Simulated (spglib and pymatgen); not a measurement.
## Yb3Ni7B2 in P6₃/mmc

Space group P6₃/mmc (No. 194); a = 5.011 Å, b = 5.011 Å, c = 14.019 Å, α = 90.00°, β = 90.00°, γ = 120.00°

```tsv
atom	site	symmetry	x	y	z
Yb	4f	3m.	0.3333	0.6667	0.0344
Yb	2c	-6m2	0.3333	0.6667	0.2500
Ni	12k	.m.	0.3310	0.1655	0.1499
Ni	2a	-3m.	0.0000	0.0000	0.0000
B	2d	-6m2	0.6667	0.3333	0.2500
B	2b	-6m2	0.0000	0.0000	0.2500
```

In the conventional cell, repeated periodically, the B atom at (0.0000, 0.0000, 0.2500) of the first cell is removed; no atom relaxes.

**Question.** Which space group has the crystal after this change?

**Answer.** Hexagonal, point group -6m2 (order 12, from 24), Pearson symbol hP23. (No energy is implied.) Sites in one of the equivalent settings:

Space group P-6m2 (No. 187); a = 5.0112 Å, b = 5.0112 Å, c = 14.0189 Å, α = 90.00°, β = 90.00°, γ = 120.00°

```json
[
 {"atom": "Yb", "site": "2h", "symmetry": "3m.", "x": "0.3333", "y": "0.6667", "z": "0.2156"},
 {"atom": "Yb", "site": "2i", "symmetry": "3m.", "x": "0.6667", "y": "0.3333", "z": "0.2844"},
 {"atom": "Yb", "site": "1c", "symmetry": "-6m2", "x": "0.3333", "y": "0.6667", "z": "0.0000"},
 {"atom": "Yb", "site": "1f", "symmetry": "-6m2", "x": "0.6667", "y": "0.3333", "z": "0.5000"},
 {"atom": "Ni", "site": "6n", "symmetry": ".m.", "x": "0.3310", "y": "0.1655", "z": "0.1000"},
 {"atom": "Ni", "site": "6n", "symmetry": ".m.", "x": "0.1655", "y": "0.3310", "z": "0.4000"},
 {"atom": "Ni", "site": "2g", "symmetry": "3m.", "x": "0.0000", "y": "0.0000", "z": "0.2500"},
 {"atom": "B", "site": "1d", "symmetry": "-6m2", "x": "0.3333", "y": "0.6667", "z": "0.5000"},
 {"atom": "B", "site": "1e", "symmetry": "-6m2", "x": "0.6667", "y": "0.3333", "z": "0.0000"},
 {"atom": "B", "site": "1b", "symmetry": "-6m2", "x": "0.0000", "y": "0.0000", "z": "0.5000"}
]
```

Coordinates from mp-570788 of the Materials Project (computed, not measured). Analysis: spglib and pymatgen, 0.01 Å.
